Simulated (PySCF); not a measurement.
Gas-phase reaction: 2 B + 3 F₂ + 2 B₂H₆ → 6 BH₂F

Computed with PySCF and rigid-rotor harmonic-oscillator thermochemistry at 1 bar. † marks an energy on the PBE0/def2-TZVP geometry and frequencies; other levels use their own. MP2 freezes the core. Open shells (unrestricted): B (multiplicity 2, electronic degeneracy 6); the rest are closed-shell singlets. Spin-orbit splitting is ignored; it lowers the true energy and changes the entropy of B. BH₂F: computed as isolated molecules; such fragments, hydroxides, amides, oligomers or adducts are transient or little studied in the gas. MP2 isn't extrapolated to the basis-set limit; its ΔH°(298 K) is -3223.9 kJ in def2-SVP and -3182.9 kJ in def2-TZVPP. The harmonic model lacks anharmonicity and excited electronic states, which grow with temperature; levels with a mode under 35 cm⁻¹ are left out.

```tsv
level	ΔE electronic, kJ	ΔH°(298 K), kJ	ΔS°(298 K), J/K	ΔG°(1400 K), kJ
BLYP/def2-TZVP†	-3019	-3015	-42	-2930
HF/def2-TZVP†	-3248	-3245	-42	-3160
MP2/def2-SVP†	-3227	-3224	-42	-3139
PBE0/def2-SVP†	-3108	-3104	-42	-3019
PBE0/def2-TZVP	-3049	-3046	-42	-2961
ωB97X-V/def2-TZVP†	-3069	-3065	-42	-2980
```
ΔH° is lowest at HF/def2-TZVP† and highest at BLYP/def2-TZVP†. No reference value is set beside these.
